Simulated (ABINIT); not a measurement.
# Input and output of a self-consistent single point for YN (P1, 2 atoms in the cell) (ABINIT)

Computed with PBE, norm-conserving pseudopotentials (PseudoDojo nc-sr-05 PBE standard) (plane waves; ABINIT).

Input as run:

```
# YN, PseudoDojo nc-sr-05 PBE standard
pp_dirpath "./"
pseudos "Y.upf, N.upf"
acell 3.4506810922 3.4506810922 3.4506810922 Angstrom
rprim
         0.0000000000    0.7071067812    0.7071067812
         0.7071067812    0.0000000000    0.7071067812
         0.7071067812    0.7071067812    0.0000000000
natom 2
ntypat 2
znucl 39 7
typat 1 2
xcart
         0.0316468000    2.4236690800    2.4031096400
         2.4083532000    2.4563309200    2.4768903600
      Angstrom
ecut 84 Ry
ixc 11
occopt 3
tsmear 0.05 eV
nband 13
kptopt 1
ngkpt 7 7 7
nshiftk 1
shiftk 0 0 0
nstep 60
tolvrs 1.0e-10
prtwf 0
prtden 0
prtvol 1
enunit 1
```

Output, abridged:

```
 Symmetries : space group P1 (#  1); Bravais aP (primitive triclinic)

 -outvars: echo values of preprocessed input variables --------
            acell      6.5208422362E+00  6.5208422362E+00  6.5208422362E+00 Bohr
             ecut      4.20000000E+01 Hartree
           enunit           1
              ixc          11
         kptrlatt        7    0    0      0    7    0      0    0    7
          kptrlen      4.56458957E+01
            natom           2
            nband          13
            ngfft          40      40      40
             nkpt         172
            nstep          60
             nsym           1
           ntypat           2
           occopt           3
            rprim      0.0000000000E+00  7.0710678120E-01  7.0710678120E-01
                       7.0710678120E-01  0.0000000000E+00  7.0710678120E-01
                       7.0710678120E-01  7.0710678120E-01  0.0000000000E+00
          spgroup           1
           tolvrs      1.00000000E-10
           tsmear      1.83746627E-03 Hartree
            typat      1  2
             xred      9.8260899998E-01  2.2720000000E-03  1.0698000000E-02
                       5.1739099999E-01  4.9772799999E-01  4.8930199999E-01
            znucl       39.00000    7.00000

== DATASET  1 ==================================================================

 Exchange-correlation functional for the present dataset will be:
  GGA: Perdew-Burke-Ernzerhof functional - ixc=11
 Citation for XC functional:
  J.P.Perdew, K.Burke, M.Ernzerhof, PRL 77, 3865 (1996)

 Real(R)+Recip(G) space primitive vectors, cartesian coordinates (Bohr,Bohr^-1):
 R(1)=  0.0000000  4.6109318  4.6109318  G(1)= -0.1084380  0.1084380  0.1084380
 R(2)=  4.6109318  0.0000000  4.6109318  G(2)=  0.1084380 -0.1084380  0.1084380
 R(3)=  4.6109318  4.6109318  0.0000000  G(3)=  0.1084380  0.1084380 -0.1084380
 Unit cell volume ucvol=  1.9606320E+02 bohr^3
 Angles (23,13,12)=  6.00000000E+01  6.00000000E+01  6.00000000E+01 degrees

 getcut: wavevector=  0.0000  0.0000  0.0000  ngfft=  40  40  40
         ecut(hartree)=     42.000   => boxcut(ratio)=   2.10265

12 -101130 2 -1 1766                          pspcod,pspxc,lmax,lloc,mmax
     nproj     2     2     2

12 -101130 1 -1 1058                          pspcod,pspxc,lmax,lloc,mmax
     nproj     2     2     0

   3.79442958E+02                                ecore*ucvol(ha*bohr**3)

 newkpt: prtvol=0 or 1, do not print more k-points.
_setup2: Arith. and geom. avg. npw (full set) are    2547.659    2547.630

--- !BeginCycle
solver: {iscf: 7, nstep: 60, nline: 4, wfoptalg: 0, }
tolerances: {tolvrs: 1.00E-10, }
...

     iter   Etot(hartree)      deltaE(h)  residm     vres2
 ETOT  1  -51.055570582827    -5.106E+01 1.277E-01 1.350E+03
 ETOT  2  -50.697654832700     3.579E-01 9.397E-02 3.367E+03
 ETOT  3  -51.292737182711    -5.951E-01 1.346E-02 2.642E+01
 ETOT  4  -51.297963547784    -5.226E-03 5.035E-02 2.456E+00
 ETOT  5  -51.297064345054     8.992E-04 3.047E-03 6.079E+00
 ETOT  6  -51.298052014799    -9.877E-04 2.917E-03 8.473E-01
 ETOT  7  -51.298199512629    -1.475E-04 9.868E-04 7.011E-02
 ETOT  8  -51.298212707900    -1.320E-05 9.809E-04 3.276E-05
 ETOT  9  -51.298212715801    -7.901E-09 6.667E-04 2.411E-06
 ETOT 10  -51.298212716120    -3.190E-10 6.073E-04 1.310E-08
 ETOT 11  -51.298212716122    -1.926E-12 3.677E-04 3.846E-10
 ETOT 12  -51.298212716123    -2.984E-13 3.250E-04 3.539E-11

 At SCF step   12       vres2   =  3.54E-11 < tolvrs=  1.00E-10 =>converged.

 Cartesian components of stress tensor (hartree/bohr^3)
  sigma(1 1)= -1.04304281E-04  sigma(3 2)=  2.57017372E-06
  sigma(2 2)= -8.23091700E-05  sigma(3 1)= -4.70171945E-06
  sigma(3 3)= -1.14715395E-04  sigma(2 1)= -2.29144585E-06

 ----iterations are completed or convergence reached----

 reduced coordinates (array xred) for    2 atoms
       0.982608999979      0.002272000000      0.010698000000
       0.517390999989      0.497727999989      0.489301999989
 cartesian forces (eV/Angstrom) at end:
    1     -0.11158060120947     0.05004291532100     0.13895183213022
    2      0.11158060120947    -0.05004291532100    -0.13895183213022
 frms,max,avg= 1.0686773E-01 1.3895183E-01   3.535E-08 -1.109E-08 -1.020E-08 e/A
 length scales=  6.520842236185  6.520842236185  6.520842236185 bohr
              =  3.450681092200  3.450681092200  3.450681092200 angstroms
 Fermi (or HOMO) energy (eV) =   9.17235   Average Vxc (eV)= -11.46131
 Eigenvalues (   eV  ) for nkpt= 172  k points:
 kpt#   1, nband= 13, wtk=  0.00292, kpt=  0.0000  0.0000  0.0000 (reduced coord)
 -31.81097  -11.46556  -11.46123  -11.46038   -3.91695    8.87445    8.89542    8.90813
  12.13939   12.19647   12.26073   13.18030   14.17754
 prteigrs : prtvol=0 or 1, do not print more k-points.

--- !EnergyTerms
comment             : Components of total free energy in Hartree
kinetic             :  1.85956580215051E+01
hartree             :  6.29681511602415E+00
xc                  : -1.10939535749322E+01
Ewald energy        : -4.27708857598882E+01
psp_core            :  1.93530944564517E+00
local_psp           : -2.76314549634097E+01
non_local_psp       :  3.37030069585085E+00
internal            : -5.12982110192049E+01
'-kT*entropy'       : -1.69691774178816E-06
total_energy        : -5.12982127161226E+01
total_energy_eV     : -1.39589535755035E+03
band_energy         : -3.59879561190275E+00
...

-Cartesian components of stress tensor (GPa)         [Pressure=  2.9551E+00 GPa]
- sigma(1 1)= -3.06873739E+00  sigma(3 2)=  7.56171087E-02
- sigma(2 2)= -2.42161898E+00  sigma(3 1)= -1.38329339E-01
- sigma(3 3)= -3.37504288E+00  sigma(2 1)= -6.74166532E-02

 Calculation completed.
```

The run converged in 12 iterations.

The starting cell has typed, rounded lattice constants, without a prior relaxation at this level. Its atoms were displaced at random from the sites of space group no. 225.

Cost on one core of a shared machine: roughly 4 min.
